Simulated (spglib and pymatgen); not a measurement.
Space group Pnma (No. 62); a = 8.513 Å, b = 6.471 Å, c = 11.490 Å, α = β = γ = 90.00°

| atom | site | symmetry | x | y | z |
|---|---|---|---|---|---|
| Cs | 4c | .m. | 0.1630 | 0.2500 | 0.0846 |
| Cs | 4c | .m. | 0.0087 | 0.7500 | 0.2962 |
| Ru | 4c | .m. | 0.2238 | 0.2500 | 0.4209 |
| O | 8d | 1 | 0.2992 | 0.0261 | 0.3507 |
| O | 4c | .m. | 0.0162 | 0.2500 | 0.4196 |
| O | 4c | .m. | 0.2002 | 0.7500 | 0.0657 |

Problem. How many optical modes are there at Γ, of which symmetry, and which show in IR and Raman spectra?

Solution. Point group mmm, 28 atoms in the primitive cell, 84 modes. Γ = 13Ag + 8B1g + 13B2g + 8B3g + 8Au + 13B1u + 8B2u + 13B3u. Acoustic: B1u + B2u + B3u. IR active: 12B1u + 7B2u + 12B3u. Raman active: 13Ag + 8B1g + 13B2g + 8B3g. Silent: 8Au. (Labels as in phonopy's character tables, standard setting.)

The structure is the DFT-relaxed one (GGA, GGA+U or r2SCAN) of Materials Project entry mp-17546. (spglib and pymatgen; tolerance 0.01 Å.)
